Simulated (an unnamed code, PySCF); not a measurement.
Gas-phase reaction in SMILES: FC(F)F [fluoroform] -> F[C](F)F + H atom (the C-H bond at the site shown breaks; other sites are not compared here)
Each molecule is optimised on its own at B3LYP-D3(BJ)/def2-TZVP (unnamed code).

Quantity: bond dissociation energy (enthalpy at 298 K, with B3LYP-D3(BJ) rigid-rotor harmonic-oscillator terms from PySCF), in kcal/mol. Correlated levels leave the core frozen unless marked. UHF or UKS for open shells. Spin-orbit coupling is left out. No relativistic terms. CBS(X,Y): correlation extrapolated as X^-3; Hartree-Fock from the larger set. [CCSD(T)-MP2]/basis is that difference in the basis named.

| level | program | bond dissociation energy (kcal/mol) |
|---|---|---|
| HF/aug-cc-pVQZ | unnamed code | 82.0 |
| TPSS-D3(BJ)/def2-TZVPD | PySCF + dftd3 | 102.6 |
| B97M-V/def2-TZVPD | unnamed code | 104.5 |
| LC-wPBE-D4/def2-TZVPD | unnamed code + dftd4 | 101.0 |
| B2GP-PLYP-D3(BJ)/def2-TZVPD | unnamed code + dftd3 | 103.7 |
| B2PLYP-D4/def2-TZVPD | unnamed code + dftd4 | 103.4 |
| B2PLYP/def2-TZVPD | unnamed code | 103.3 |
| SCS-MP2/aug-cc-pVDZ | unnamed code | 104.5 |
| CCSD/6-31G* | unnamed code | 97.8 |
| RI-MP2/CBS(aug-cc-pVTZ,aug-cc-pVQZ)+[CCSD(T)-MP2]/aug-cc-pVTZ | unnamed code | 107.7 |
